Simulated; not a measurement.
Species: C2H2Cl2 (charge 0, singlet). 
Geometry from a B3LYP-D3(BJ)/def2-TZVP optimisation:
```xyz
6

C     -1.7321    -0.0381     0.2072
C     -0.4194    -0.0092     0.0502
Cl     0.5580    -1.4386     0.0439
Cl     0.4690     1.4611    -0.1668
H     -2.3035     0.8781     0.2047
H     -2.2465    -0.9781     0.3396
```

Wanted: vertical triplet-singlet gap (E(triplet) - E(singlet); each state is the SCF solution reached for its spin; for the singlet the Hartree-Fock reference is unstable and T1 is 0.010), in eV. Cores are frozen in the correlated levels unless marked. Open shells are spin-unrestricted. No spin-orbit coupling. No relativistic terms. CBS marks a two-point X^-3 extrapolation of the correlation energy; Hartree-Fock from the larger set. The bracket is a focal-point correction in the basis named.

```
level                                                                      program  vertical triplet-singlet gap (eV)
-------------------------------------------------------------------------  -------  ---------------------------------
PBE0/def2-TZVPD                                                            unnamed                                  …
wB97M-V/def2-TZVPD                                                         unnamed                               4.18
B2PLYP/def2-TZVPD                                                          unnamed                               4.12
SCS-MP2/aug-cc-pV(D+d)Z                                                    unnamed                               4.49
SCS-MP2/aug-cc-pV(T+d)Z                                                    unnamed                               4.52
CCSD/aug-cc-pV(T+d)Z                                                       unnamed                               4.12
RI-MP2/CBS(aug-cc-pV(T+d)Z,aug-cc-pV(Q+d)Z)+[CCSD(T)-MP2]/aug-cc-pV(T+d)Z  unnamed                                  …
```

Complete the blanks.


- PBE0/def2-TZVPD, vertical triplet-singlet gap (eV): 3.90
- RI-MP2/CBS(aug-cc-pV(T+d)Z,aug-cc-pV(Q+d)Z)+[CCSD(T)-MP2]/aug-cc-pV(T+d)Z, vertical triplet-singlet gap (eV): 4.27
